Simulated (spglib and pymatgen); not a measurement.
Total pair distribution g(r) of the ideal crystal, all pairs weighted alike, broadened by a Gaussian of σ = 0.08 Å:

(r (Å), g(r)): (1.2, 0.00); (1.3, 0.07); (1.4, 0.76); (1.5, 2.39); (1.6, 2.32); (1.7, 0.70); (1.8, 0.84); (1.9, 1.42); (2.0, 0.65); (2.1, 0.08); (2.2, 0.00); (2.3, 0.05); (2.4, 0.55); (2.5, 1.75); (2.6, 2.09); (2.7, 1.58); (2.8, 0.94); (2.9, 0.69); (3.0, 0.78); (3.1, 0.87); (3.2, 1.06); (3.3, 1.08); (3.4, 0.88); (3.5, 0.73); (3.6, 0.95); (3.7, 1.22); (3.8, 1.34); (3.9, 1.25); (4.0, 0.95); (4.1, 0.94); (4.2, 1.20); (4.3, 1.14); (4.4, 0.96); (4.5, 0.94); (4.6, 1.01); (4.7, 0.93); (4.8, 0.85); (4.9, 0.91); (5.0, 0.95); (5.1, 1.00); (5.2, 1.08); (5.3, 0.97); (5.4, 0.92); (5.5, 1.00); (5.6, 0.94); (5.7, 0.78); (5.8, 0.79); (5.9, 0.93); (6.0, 0.95)

Question: To which candidate does the pair distribution belong?
A. RbV(PO4)2, P-1 (No. 2), a = 7.4895 Å, b = 8.7772 Å, c = 9.4229 Å, α = 64.46°, β = 68.06°, γ = 67.31°
B. NaVPO5, Pnma (No. 62), a = 7.4492 Å, b = 6.4878 Å, c = 7.8354 Å, α = β = γ = 90.00°
C. MgVP2O7, C2 (No. 5), a = 6.5797 Å, b = 8.5211 Å, c = 4.5565 Å, α = γ = 90.00°, β = 101.98°
D. RbVSeO5, P2₁ (No. 4), a = 7.6670 Å, b = 7.6651 Å, c = 9.3511 Å, α = γ = 90.00°, β = 94.02°

Answer: A, RbV(PO4)2, P-1 (No. 2), a = 7.4895 Å, b = 8.7772 Å, c = 9.4229 Å, α = 64.46°, β = 68.06°, γ = 67.31°

Other candidates: RbVSeO5, DFT-relaxed, Materials Project mp-1209169; NaVPO5, DFT-relaxed, Materials Project mp-760911; MgVP2O7, DFT-relaxed, Materials Project mp-2217702.

The structure is the DFT-relaxed one (GGA, GGA+U or r2SCAN) of Materials Project entry mp-818600. (spglib and pymatgen; tolerance 0.01 Å.)
